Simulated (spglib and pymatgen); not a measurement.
Space group P6₃/mmc (No. 194); a = 10.981 Å, b = 10.981 Å, c = 3.940 Å, α = 90.00°, β = 90.00°, γ = 120.00°

```json
[
 {"atom": "Tm", "site": "2d", "symmetry": "-6m2", "x": "0.6667", "y": "0.3333", "z": "0.2500"},
 {"atom": "I", "site": "6h", "symmetry": "mm2", "x": "0.2132", "y": "0.4264", "z": "0.2500"}
]
```

Question: Expand the sites to the full conventional cell.

Answer: 8 atoms, in fractional coordinates:

| atom | x | y | z |
|---|---|---|---|
| Tm | 0.3333 | 0.6667 | 0.7500 |
| Tm | 0.6667 | 0.3333 | 0.2500 |
| I | 0.2132 | 0.4264 | 0.2500 |
| I | 0.2132 | 0.7868 | 0.2500 |
| I | 0.4264 | 0.2132 | 0.7500 |
| I | 0.5736 | 0.7868 | 0.2500 |
| I | 0.7868 | 0.2132 | 0.7500 |
| I | 0.7868 | 0.5736 | 0.7500 |

Structure: Materials Project mp-865353, relaxed with DFT. (spglib and pymatgen; tolerance 0.01 Å.)
